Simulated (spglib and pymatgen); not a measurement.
Space group Fm-3m (No. 225); a = b = c = 10.4140 Å, α = β = γ = 90.00°

```json
[
 {"atom": "Rb", "site": "8c", "symmetry": "-43m", "x": "0.2500", "y": "0.2500", "z": "0.2500"},
 {"atom": "Cu", "site": "4b", "symmetry": "m-3m", "x": "0.5000", "y": "0.5000", "z": "0.5000"},
 {"atom": "Sb", "site": "4a", "symmetry": "m-3m", "x": "0.0000", "y": "0.0000", "z": "0.0000"},
 {"atom": "Cl", "site": "24e", "symmetry": "4m.m", "x": "0.0000", "y": "0.0000", "z": "0.2576"}
]
```

### Question
List the strongest reflections for neutron radiation (λ = 1.5401 Å).

### Answer
Simulated powder pattern, neutron, λ = 1.5401 Å (kinematic, ideal powder, no thermal factors, coherent scattering alone; the 30 strongest lines at most, above 1 %, up to 2θ = 90°):

```
2θ (°)  d (Å)  I/Imax (%)          hkl
------  -----  ----------  -----------
14.72   6.013         2.2        (111)
17.01   5.207          17        (200)
24.14   3.682         3.8        (220)
29.68   3.006          79        (222)
34.41   2.604          96        (400)
38.62   2.329          14        (420)
42.48   2.126         2.4        (422)
45.19   2.004         2.8  (511)+(333)
49.45   1.841         100        (440)
51.88   1.760         1.2        (531)
52.68   1.736          10  (442)+(600)
55.76   1.647         2.0        (620)
58.74   1.570          70        (622)
61.63   1.503          47        (444)
63.75   1.458         2.9  (551)+(711)
64.45   1.444         6.5        (640)
67.19   1.392         2.7        (642)
69.22   1.356         2.4  (553)+(731)
72.53   1.302          28        (800)
74.49   1.272         1.4        (733)
75.14   1.263         9.5  (644)+(820)
77.72   1.227         1.5  (822)+(660)
79.64   1.203         1.2  (555)+(751)
80.27   1.195          45        (662)
82.81   1.164          94        (840)
84.70   1.143         2.1  (911)+(753)
85.33   1.136         7.3        (842)
87.84   1.110         1.2        (664)
89.72   1.092         1.8        (931)
```

Structure: Materials Project mp-1110686, relaxed with DFT. By spglib and pymatgen, symprec 0.01 Å.
